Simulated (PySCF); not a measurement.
Gas-phase reaction: 3 SiCl2 + Si2H5 + SiH = 6 SiHCl

Method: PySCF energies (xtb for GFN2) plus ideal-gas RRHO corrections (1 bar). † marks an energy on the PBE0/def2-TZVP geometry and frequencies; other levels use their own. MP2 and CCSD(T) freeze the core. Open shells (unrestricted): Si2H5 (multiplicity 2), SiH (multiplicity 2); the rest are closed-shell singlets. GFN2 has no spin-polarisation term. Spin-orbit splitting is ignored; it lowers the true energy and changes the entropy of SiH. Si2H5, SiHCl: computed as isolated molecules; such fragments, hydroxides, amides, oligomers or adducts are transient or little studied in the gas. MP2 isn't extrapolated to the basis-set limit. CCSD(T) isn't extrapolated to the basis-set limit. Warning, large T1 diagnostic: SiH (CCSD(T)/def2-TZVPP†).

| level | ΔH°(298 K), kJ |
|---|---|
| CCSD(T)/def2-TZVPP† | ___ |
| GFN2-xTB | 51 |
| HF/def2-TZVP† | ___ |
| MP2/def2-SVP† | ___ |
| PBE0/def2-SVP† | 298 |
| PBE0/def2-TZVP | 290 |

**Question.** Fill in the missing entries.

**Answer.** 
- CCSD(T)/def2-TZVPP†, ΔH°(298 K), kJ: 247
- HF/def2-TZVP†, ΔH°(298 K), kJ: 285
- MP2/def2-SVP†, ΔH°(298 K), kJ: 284
